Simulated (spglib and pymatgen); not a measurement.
Simulated powder pattern, Cu Kα, λ = 1.54184 Å (kinematic, ideal powder, no thermal factors, no anomalous dispersion; the 14 strongest lines at most, above 1 %, up to 2θ = 90°):

```csv
2θ (°),I/Imax (%)
16.56,99
23.50,100
33.48,96
37.57,50
41.31,45
48.07,63
51.19,25
54.18,20
59.85,21
62.56,11
65.21,22
72.85,14
80.18,26
89.73,21
```

Which structure gives this pattern?
(A) Cs2KSbCl6, Fm-3m (No. 225), a = b = c = 11.3896 Å, α = β = γ = 90.00°
(B) K2EuAgCl6, Fm-3m (No. 225), a = b = c = 10.7703 Å, α = β = γ = 90.00°
(C) K2AgSbBr6, Fm-3m (No. 225), a = b = c = 11.2574 Å, α = β = γ = 90.00°
(D) K2AgSbCl6, Fm-3m (No. 225), a = b = c = 10.7070 Å, α = β = γ = 90.00°

D, K2AgSbCl6, Fm-3m (No. 225), a = b = c = 10.7070 Å, α = β = γ = 90.00°

Other candidates: K2EuAgCl6, DFT-relaxed, Materials Project mp-1112472; Cs2KSbCl6, DFT-relaxed, Materials Project mp-1111873; K2AgSbBr6, DFT-relaxed, Materials Project mp-1110912.

The structure is the DFT-relaxed one (GGA, GGA+U or r2SCAN) of Materials Project entry mp-1110873. Analysis: spglib and pymatgen, 0.01 Å.
